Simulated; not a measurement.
A set of related cells and their band gap.

Cell A: MnS (distorted rock salt, R-3m), 4 atoms in the cell; spin state with PBE: moments up on 1 and down on 1 atoms, net moment 0.0 μB a cell, k-point mesh 10×10×10 on the run's own vectors.
```
CELL_PARAMETERS angstrom
     -1.82042     3.15307     0.00000
     -3.64085     0.00000     0.00000
     -1.82042     1.05102     5.88508
ATOMIC_POSITIONS crystal
  Mn 0.00000 0.00000 0.00000
  S  0.75000 0.75000 0.75000
  Mn 0.50000 0.50000 0.50000
  S  0.25000 0.25000 0.25000
```
Directions of the spins with PBE, in the order of the atoms (0 for none): + 0 - 0.

Cell B: MnS (I-4m2), 4 atoms in the cell; this is a cell whose start was taken from, or built on, an entry of a structure database, and that this text hasn't matched to a measured one; spin state with PBE: moments up on 1 and down on 1 atoms, net moment 0.0 μB a cell, k-point mesh 10×10×8 on the run's own vectors.
```
CELL_PARAMETERS angstrom
      3.91134     0.00000     0.00000
      0.00000     3.91134     0.00000
      0.00000     0.00000     5.37714
ATOMIC_POSITIONS crystal
  Mn 0.00000 0.00000 0.00000
  S  0.50000 0.00000 0.75000
  Mn 0.50000 0.50000 0.50000
  S  0.00000 0.50000 0.25000
```
Directions of the spins with PBE, in the order of the atoms (0 for none): + 0 - 0.

Cell C: MnS (wurtzite, P6₃mc), 4 atoms in the cell; spin state with PBE: moments up on 1 and down on 1 atoms, net moment 0.0 μB a cell, k-point mesh 12×12×6 on the run's own vectors.
```
CELL_PARAMETERS angstrom
      3.94887     0.00000     0.00000
     -1.97443     3.41982     0.00000
      0.00000     0.00000     6.29213
ATOMIC_POSITIONS crystal
  Mn 0.33333 0.66667 0.00756
  Mn 0.66667 0.33333 0.50756
  S  0.33333 0.66667 0.37744
  S  0.66667 0.33333 0.87744
```
Directions of the spins with PBE, in the order of the atoms (0 for none): + - 0 0.

All numbers come from an electronic-structure code, plane waves with PAW, the program's default PAW set, cutoff 500 eV. The structures are at rest with PBE; other levels are single points on them. Neutral cells; Fermi-Dirac smearing of at most 0.05 eV in the solids, energies taken to zero width. The lattices are those relaxed with PBE, so at other levels the solids can be strained. The d electrons get no Hubbard U. Spin states are those reached from the starting moments, not proven ground states. A dispersion term ran beside these levels; it doesn't touch the electrons. Gaps are highest filled to lowest empty Kohn-Sham level on the run's k-point mesh, states of defects and surfaces included; edges off the mesh make the true gap smaller, and under 0.08 eV counts as none; a gap is called direct where the least direct separation is within 0.02 eV of it.

Task: What does r2SCAN give for the band gap of each cell (eV)?

Result: 
```csv
cell,r2SCAN
A,1.64
B,2.01
C,1.72
```

With r2SCAN the value is lowest for A and highest for B.
